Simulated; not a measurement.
The lowest doublet and quartet of FSi (SMILES F[Si]); geometries from B3LYP-D3(BJ)/def2-TZVP, each state relaxed from the structure named, with no frequency check.
Doublet (charge 0, multiplicity 2):
```csv
atom,x (Å),y (Å),z (Å)
F,0.0000,0.0000,-0.9855
Si,0.0000,0.0000,0.6335
```
Quartet (charge 0, multiplicity 4):
```xyz
2

F      0.00000     0.00000    -0.99015
Si     0.00000     0.00000     0.63653
```

A positive gap puts the quartet lower; no zero-point energy. U- takes an unrestricted doublet. The quartet is unrestricted in single-reference levels. Active spaces average the two states.

Correlated levels freeze the cores.

The values were computed with an electronic-structure code (Gaussian basis) for Hartree–Fock, density functionals and correlated methods. Values without a source in brackets are computed.

| level | gap E(doublet) − E(quartet), adiabatic (kcal/mol) |
|---|---|
| U-HF/cc-pV(Q+d)Z | -56.98 |
| U-r2SCAN/def2-TZVPP | (withheld) |
| U-B3LYP/def2-TZVPP | (withheld) |
| U-SCS-MP2/cc-pV(D+d)Z | -79.24 |
| U-CCSD(T)/cc-pV(D+d)Z | -80.56 |
| SC-NEVPT2 on SA-CASSCF(3,4)/cc-pV(D+d)Z | -78.79 |
| SC-NEVPT2 on SA-CASSCF(3,4)/cc-pV(T+d)Z | -80.15 |
| FIC-MRCISD+Q on SA-CASSCF(3,4)/cc-pV(T+d)Z | -81.52 |
| FIC-MRCISD+Q on SA-CASSCF(3,4)/cc-pV(Q+d)Z | -81.68 |

**Question.** Complete the blanks.

**Answer.** 
- U-r2SCAN/def2-TZVPP, gap E(doublet) − E(quartet), adiabatic (kcal/mol): -73.83
- U-B3LYP/def2-TZVPP, gap E(doublet) − E(quartet), adiabatic (kcal/mol): -88.25

The program is an electronic-structure code.
